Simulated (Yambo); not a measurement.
Yambo run on Pb₂GeTeSe₂ (space group P3m1, No. 156). The wavefunctions come from this Quantum ESPRESSO step (PBE, PseudoDojo stringent norm-conserving files, scalar-relativistic):

```
&CONTROL
  calculation = 'nscf'
  pseudo_dir = './pseudo'
  outdir = './out'
/
&SYSTEM
  ibrav = 0
  nat = 6
  ntyp = 4
  ecutwfc = 124.0
  ecutrho = 496.0
  occupations = 'fixed'
  force_symmorphic = .true.
  nbnd = 607
/
&ELECTRONS
  conv_thr = 6.000000000000001e-09
  diago_full_acc = .true.
  diago_thr_init = 1e-08
/
ATOMIC_SPECIES
Ge 72.6300 Ge.upf
Se 78.9710 Se.upf
Te 127.6000 Te.upf
Pb 207.2000 Pb.upf
CELL_PARAMETERS angstrom
  4.250884833651   0.000000000000   0.000000000000
 -2.125442416825   3.681374254504   0.000000000000
  0.000000000000   0.000000000000  10.609254346000
ATOMIC_POSITIONS crystal
Ge   0.000000000000   0.000000000000   0.007240698500
Se   0.333333333333   0.666666666667   0.159407433500
Se   0.000000000000   0.000000000000   0.500184759100
Te   0.666666666667   0.333333333333   0.862888273800
Pb   0.666666666667   0.333333333333   0.315091651200
Pb   0.333333333333   0.666666666667   0.655177183800
K_POINTS automatic
3 3 1 0 0 0
```

Yambo input:

```
rim_cut
gw0
dyson
el_el_corr
HF_and_locXC
ppa
em1d
RandQpts= 1000000
RandGvec= 1 Ry
EXXRLvcs= 124 Ry
VXCRLvcs= 496 Ry
Chimod= "HARTREE"
% BndsRnXp
 35 | 606 |
%
NGsBlkXp= 12 Ry
% LongDrXp
 1.0 | 1.0 | 1.0 |
%
PPAPntXp= 27.2114 eV
% GbndRnge
 1 | 606 |
%
GTermKind= "BG"
DysSolver= "n"
ExtendOut
% QPkrange
 1 | 1 | 69 | 70 |
 3 | 3 | 69 | 70 |
%
```

k points by index: 1 = Γ, 3 = K.

Resulting energies as the program prints them:

```
#    K-point    Band    Eo [eV]    E [eV]    E-Eo [eV]    Vxc [eV]    Vnlxc [eV]    Sc|Eo [eV]    Sc|E [eV]    dSc/dw|Eo [eV]    Re(Z)    Im(Z)
#
    1    69    0.000000    -0.353824    -0.353824    -13.66161    -14.42437    0.314415    0.408940    -7.268362    0.789196    -0.001464
    1    70    1.626041    1.536482    -0.089560    -12.23629    -9.031380    -3.317731    -3.294471    -7.074512    0.793658    -0.001465
    3    69    -1.159944    -1.662946    -0.503002    -12.05813    -13.30480    0.609551    0.743670    -7.254522    0.789513    -0.001496
    3    70    2.953687    2.918158    -0.035529    -12.57527    -8.888447    -3.731663    -3.722351    -7.154652    0.791808    -0.001497
```
(The two width columns are left out.) Convergence of these settings isn't established.

Spin-orbit coupling is not included.

Geometry relaxed with PBEsol.

The structure is a Materials Project entry; no match was found in the copy of COD used, and its stability was not checked.
